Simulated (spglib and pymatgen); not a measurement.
An unreduced description of a crystal follows.

```
Cs2S3
1.0
    8.28268    -8.80362     6.59617
   -7.88235    -1.22152    -1.96127
   -6.60094    -7.76044    -3.03868
Cs S
4 6
Cartesian
 -1.19759  -9.22117   1.53277
  0.67152 -12.23143   3.48151
 -5.19483  -8.42781  -0.09703
 -3.58766  -4.87883  -1.18081
 -1.90892 -12.73886   0.96581
 -3.24842  -1.38793  -0.72031
 -7.66399  -6.54991  -1.72776
  0.82495  -4.08747   1.79077
 -5.71790 -16.65992   1.51562
 -3.48732 -11.83654   1.97940
```

### Question
Find the space group, the conventional cell and the occupied Wyckoff positions.

### Answer
Orthorhombic, point group mm2, Pearson symbol oS20; the primitive cell holds 10 atoms. Sites, in one of the equivalent choices of origin:

Space group Cmc2₁ (No. 36); a = 7.7521 Å, b = 11.0520 Å, c = 8.2140 Å, α = β = γ = 90.00°

```
atom  site  symmetry       x       y       z
----  ----  --------  ------  ------  ------
Cs      4a       m..  0.0000  0.1028  0.4698
Cs      4a       m..  0.0000  0.5700  0.1903
S       8b         1  0.2828  0.3349  0.3536
S       4a       m..  0.0000  0.2059  0.9922
```

Structure: Materials Project mp-1079600, relaxed with DFT. Analysis: spglib and pymatgen, 0.01 Å.
